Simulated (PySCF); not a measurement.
Gas-phase reaction: SnO + 6 H ⇌ SnH4 + H2O

Energies from PySCF, thermal terms from the rigid-rotor harmonic-oscillator model, ideal gas at 1 bar. † marks an energy on the PBE0/def2-TZVP geometry and frequencies. MP2 and CCSD(T) freeze the core. Open shells (unrestricted): H (multiplicity 2); the rest are closed-shell singlets. Sn: scalar-relativistic def2 core potential, no spin-orbit coupling. MP2 isn't extrapolated to the basis-set limit. CCSD(T) isn't extrapolated to the basis-set limit. Warning, large T1 diagnostic: SnO (CCSD(T)/def2-TZVPP†).

MP2/def2-TZVPP† gives ΔH°(298 K) = -1308 kJ.

**Question.** What do CCSD(T)/def2-TZVPP†, ωB97M-V/def2-TZVP†, BLYP/def2-TZVP† give?

**Answer.** CCSD(T)/def2-TZVPP†: -1411 kJ; ωB97M-V/def2-TZVP†: -1425 kJ; BLYP/def2-TZVP†: -1335 kJ. For scale, ΔH°(298 K) is -1308 kJ at this level, -1425 kJ at ωB97M-V/def2-TZVP†, and runs from -1569 to -1179 kJ over the 18 levels computed.
